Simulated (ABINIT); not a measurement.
ABINIT 10.0.3, DFT, PBE, plane waves, JTH v2.0 PBE PAW: LaGe3Os (from the phase in space group 107, mp-1069898) (Ge3LaOs), 5 atoms. Basis and mesh were picked for this test and aren't claimed converged.

```
Property                                                                    Value
----------------------------------------  ---------------------------------------
cell                                      5.98, 5.98, 5.98 Å; 136.4, 136.4, 63.4°
task                                                                          scf
ecut                                                                        20 Ha
pawecutdg                                                                   40 Ha
nband                                                                          40
k mesh (ngkpt)                                                              4×4×4
shiftk                                                                      0×0×0
nstep                                                                         100
tolvrs                                                                      1e-09
occopt                                                                          7
tsmear                                                                   0.002 Ha
prtwf                                                                           0
prtden                                                                          0
paral_kgb                                                                       1
ranks over k-points and spins (np_spkpt)                                        2
ranks over bands (npband)                                                       1
ranks over FFT planes (npfft)                                                   1
bands a rank in one block (bandpp)                                             40
wfoptalg                                                                      114
nline                                                                 4 (default)
kptopt                                                                1 (default)
k-points after symmetry                                                        13
bands                                                                          40
symmetry operations                                                             8
```

Settings of this run: diemac = 12, dielng = 1.07748, iscf = 12, iprcel = 0; 2 ranks.

| iteration | deltaE (Ha) | residm | nres2 |
|---|---|---|---|
| 1 | -3.346E+02 | 4.159E-04 | 2.352E+01 |
| 2 | 4.513E-03 | 1.148E-05 | 1.252E+01 |
| 3 | -2.462E-02 | 4.534E-04 | 3.623E+01 |
| 4 | -8.023E-02 | 1.263E-04 | 7.376E+01 |
| 5 | -1.032E-01 | 5.062E-03 | 1.633E+02 |
| 6 | -3.221E-01 | 9.021E-04 | 2.477E+02 |
| 7 | -5.859E-03 | 4.311E-03 | 3.372E+02 |
| 8 | -4.254E-01 | 6.218E-04 | 3.735E+02 |
| 9 | 3.090E-01 | 7.330E-03 | 3.710E+02 |
| 10 | -3.175E-01 | 2.436E-04 | 3.715E+02 |
| 11 | 3.106E-01 | 4.286E-03 | 3.823E+02 |
| 12 | -3.627E-01 | 6.821E-04 | 3.830E+02 |
| 13 | 3.636E-01 | 7.798E-03 | 3.715E+02 |
| 14 | -3.096E-01 | 6.562E-04 | 3.699E+02 |
| … | … | … | … |
| 51 | 2.973E-01 | 2.872E-03 | 3.859E+02 |
| 52 | -3.818E-01 | 3.386E-03 | 3.875E+02 |
| 53 | 3.819E-01 | 7.508E-03 | 3.697E+02 |
| 54 | -2.971E-01 | 5.331E-04 | 3.670E+02 |
| 55 | 2.967E-01 | 3.115E-03 | 3.863E+02 |
| 56 | -3.833E-01 | 1.753E-03 | 3.879E+02 |
| 57 | 3.837E-01 | 7.730E-03 | 3.695E+02 |
| 58 | -2.962E-01 | 3.665E-04 | 3.667E+02 |
| … | … | … | … |
| 93 | 3.887E-01 | 5.497E-03 | 3.691E+02 |
| 94 | -2.932E-01 | 1.831E-04 | 3.660E+02 |
| 95 | 2.930E-01 | 3.610E-03 | 3.873E+02 |
| 96 | -3.884E-01 | 6.969E-04 | 3.891E+02 |
| 97 | 3.885E-01 | 4.488E-03 | 3.691E+02 |
| 98 | -2.930E-01 | 2.055E-03 | 3.660E+02 |
| 99 | 2.929E-01 | 6.579E-03 | 3.874E+02 |
| 100 | -3.884E-01 | 9.546E-04 | 3.891E+02 |

It was not converged within nstep = 100 iterations.

Which change of settings makes this cycle converge?

One answer among several that fit: iscf = 14 (15 SCF iterations) or iscf = 13 (16 SCF iterations), all else kept. With more settings changed, the fewest of all runs of this system: npulayit = 7 (default), iscf = 17 (default), diemix = 0.7 (default) (11). Counts are of single runs.
